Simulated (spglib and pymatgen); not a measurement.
**Rb5GeP3 structure problem**

This cell was written in a non-standard basis with a shifted origin.

```xyz
36
Lattice="2.2161 0.0755 15.7538 1.5535 17.9851 -12.5948 -4.9260 -14.3978 14.9399" Properties=species:S:1:pos:R:3 pbc="T T T"
Ge    -1.1525     1.1905    17.0760
Ge     0.3705     8.9800     7.3507
Ge    -1.7138     1.7188     9.1195
Ge    -0.1908     9.5084    -0.6058
P      1.6911    14.4590    -5.4723
P     -1.3582    -0.1847    18.8838
P      1.2408     9.7196     1.1299
P     -2.7859    -9.5022    18.4012
P     -1.7480     2.7101     1.2128
P      0.0149    10.8836    -2.4136
P     -1.8101     2.8901     7.1893
P      1.8916    10.6377     7.0026
P      0.4668     7.8087     9.2809
P     -0.1110     2.2160    10.6639
P      2.3419    15.3771     0.4004
P     -3.3650   -10.0718    12.0985
Rb    -1.7314    -5.0271    13.0720
Rb     0.2797     4.6463    13.8494
Rb    -3.5990    -8.1498    15.1631
Rb     2.1193     4.8012     9.9167
Rb     0.2690    -1.1113     9.9589
Rb    -3.3785   -12.7387    22.4997
Rb    -1.1472    -6.7209    22.8443
Rb    -2.9676    -3.5278     9.0009
Rb    -0.3638    -0.6570     2.0128
Rb    -0.0902     2.3103     4.2084
Rb     0.0707    -3.7584    20.0642
Rb     0.1769     7.6931    -3.6415
Rb    -1.6230     6.0526     2.6208
Rb    -1.7497    -0.5653     6.2208
Rb     1.7602     8.2229     4.1662
Rb     0.4816     5.4525     6.5654
Rb     0.7022     0.8636    13.9020
Rb    -2.3489    -1.1376    12.5756
Rb     1.0056    11.8365     3.8946
Rb    -1.1654    -2.2591    15.9931
```

### Question
Reduce this cell to its standard setting and name the space group.

### Answer
Orthorhombic, point group mmm, Pearson symbol oP36; the primitive cell holds 36 atoms. Sites, in one of the equivalent choices of origin:

Space group Pnma (No. 62); a = 15.2120 Å, b = 5.4536 Å, c = 14.9452 Å, α = β = γ = 90.00°

```json
[
 {"atom": "Rb", "site": "4c", "symmetry": ".m.", "x": "0.0270", "y": "0.2500", "z": "0.3719"},
 {"atom": "Rb", "site": "4c", "symmetry": ".m.", "x": "0.2726", "y": "0.2500", "z": "0.2286"},
 {"atom": "Rb", "site": "4c", "symmetry": ".m.", "x": "0.1861", "y": "0.7500", "z": "0.4451"},
 {"atom": "Rb", "site": "4c", "symmetry": ".m.", "x": "0.0899", "y": "0.2500", "z": "0.8206"},
 {"atom": "Rb", "site": "4c", "symmetry": ".m.", "x": "0.0683", "y": "0.2500", "z": "0.0730"},
 {"atom": "Ge", "site": "4c", "symmetry": ".m.", "x": "0.2240", "y": "0.7500", "z": "0.0841"},
 {"atom": "P", "site": "4c", "symmetry": ".m.", "x": "0.1380", "y": "0.7500", "z": "0.2091"},
 {"atom": "P", "site": "4c", "symmetry": ".m.", "x": "0.3395", "y": "0.2500", "z": "0.4474"},
 {"atom": "P", "site": "4c", "symmetry": ".m.", "x": "0.1266", "y": "0.2500", "z": "0.5930"}
]
```

Structure: Materials Project mp-17978, relaxed with DFT. By spglib and pymatgen, symprec 0.01 Å.
